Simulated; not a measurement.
Run on PtS2 (P-3m1, 3 atoms in the cell): relaxation of cell and atoms.

Method: PBE, PAW files (plane waves).

The change in words: atoms on their sites; basis.ecutwfc: 30.9 Ry → 46.3 Ry; relax: default → cell and atoms. Reference geometry:
```yaml
crystal:
  lattice:
    - [1.76115, -3.05040, 0.00000]
    - [1.76115, 3.05040, 0.00000]
    - [0.00000, 0.00000, 5.01480]
  atoms:
    - { symbol: Pt, position: [0.00000, 0.00000, 0.00997] }
    - { symbol: S, position: [0.33333, 0.66667, 0.23000] }
    - { symbol: S, position: [0.66667, 0.33333, 0.77000] }
```

Reference input (self-consistent single point, DFT, PBE, plane waves, PAW files): basis.ecutwfc = 30.9 Ry; kpoints.mp_grid.grid = 8 8 5; hamiltonian.xc = pbe; hamiltonian.pseudopotentials = {kind: paw} (the program's default PAW files); scf.occupations.method = fermi_dirac; scf.occupations.width = 0.0037 Ry. This run's input differs from it in these lines:

Input for the program:
```diff
@@ -7,3 +7,3 @@
   atoms:
-    - { symbol: Pt, position: [0.000000, 0.000000, 0.009970] }
+    - { symbol: Pt, position: [0.000000, 0.000000, 0.000000] }
     - { symbol: S, position: [0.333333, 0.666667, 0.230000] }
@@ -11,3 +11,3 @@
 basis:
-  ecutwfc: 30.9 Ry
+  ecutwfc: 46.3 Ry
 kpoints:
@@ -24,2 +24,4 @@
     width: 0.0037 Ry
+relax:
+  cell: {}
 output:
```

The program printed (abridged):

```
   [... SCF lines of the steps left out ...]
relax step   1: F+E_penalty+E_count = -14329.72197798 eV  Δ(F+E_penalty+E_count) = +0.000e0 eV  max|allowed force component| = 1.293e0 eV/Å  Δτ_max = 0.0000 Å  P = +13.288 GPa  Ω = 53.881 Å³  (7 SCF iters, dr2 threshold 1.00e-7 eV, accepted)
relax step   2: F+E_penalty+E_count = -14329.91730923 eV  Δ(F+E_penalty+E_count) = -1.953e-1 eV  max|allowed force component| = 1.297e-2 eV/Å  Δτ_max = 0.0116 Å  P = -0.395 GPa  Ω = 59.664 Å³  energy of the carried Pulay correction = -2.320e-4 eV  [...]
   [... lines left out ...]
relax step  10: F+E_penalty+E_count = -14329.95479351 eV  Δ(F+E_penalty+E_count) = -6.595e-6 eV  max|allowed force component| = 1.398e-3 eV/Å  Δτ_max = 0.0026 Å  P = -0.005 GPa  Ω = 70.895 Å³  energy of the carried Pulay correction = -6.216e-4 eV  [...]
relax step  11: F+E_penalty+E_count = -14329.95621634 eV  Δ(F+E_penalty+E_count) = -1.423e-3 eV  max|allowed force component| = 1.508e-3 eV/Å  Δτ_max = 0.0000 Å  P = +0.001 GPa  Ω = 70.895 Å³  stress off target by 1.68e-2 GPa  SCF on the basis [...]
basis re-selected at this cell: Δ(F+E_penalty+E_count) = -1.423e-3 eV, ΔP = +0.006 GPa vs the last step
the relaxation is at rest under the 12 symmetry operations that the run kept from its start: a minimum is not shown …
Free energy (F): -14329.956216 eV
Internal energy: -14329.956216 eV  (E = F + TS)
E sigma→0 (E₀):  -14329.956216 eV
Entropy (-TS):   -0.000000 eV (-0.000 meV/atom)
Fermi energy:    7.269991 eV
--- Forces (eV/Å), atoms counted from 1 ---
  atom   1  Pt     0.00000000     0.00000000     0.00000000
   [... lines left out ...]
  cell:  # Å, volume = 70.8950 Å³
   [... lines left out ...]
    - [1.788412926677409, 3.0976220539182258, 1.899460091187729e-17]
    - [5.4086323720706775e-17, 1.418340612324901e-31, 6.398668622109924]
  atoms:
    - { symbol: Pt, position: [2.0072206299021476e-34, 2.0110570759229243e-34, 4.612276929559988e-19] }
    - { symbol: S, position: [0.33333333333333337, 0.6666666666666666, 0.1918252614099002] }
    - { symbol: S, position: [0.6666666666666666, 0.33333333333333337, 0.8081747385900999] }
```

The run converged. 

Summary of the result:
```
Item                                                                                                Result
-----------------------------------------------  ---------------------------------------------------------
Free energy E − TS (on the zero of these files)                                             -14329.9562 eV
Gap on the k-point mesh                                                                            1.48 eV
Pressure                                                                                          0.00 GPa
Largest force (vector length)                                                                   0.002 eV/Å
Final cell                                       a = b = 3.577 Å, c = 6.399 Å, α = β = 90.00°, γ = 120.00°
Final volume per atom                                                                             23.63 Å³
Relaxation steps                                                                                        11
```

The starting cell has typed, rounded lattice constants, without a prior relaxation at this level. Its lattice was rescaled by up to half a per cent. Spin-orbit coupling is off. The relaxation keeps the symmetry of its start, so its end need not be a minimum. The program's pressure includes its estimate of the finite-basis (Pulay) stress. One axis grew by 28 %: without a dispersion term the functional hardly binds the layers.

Cost on one core of a shared machine: roughly 50 s.
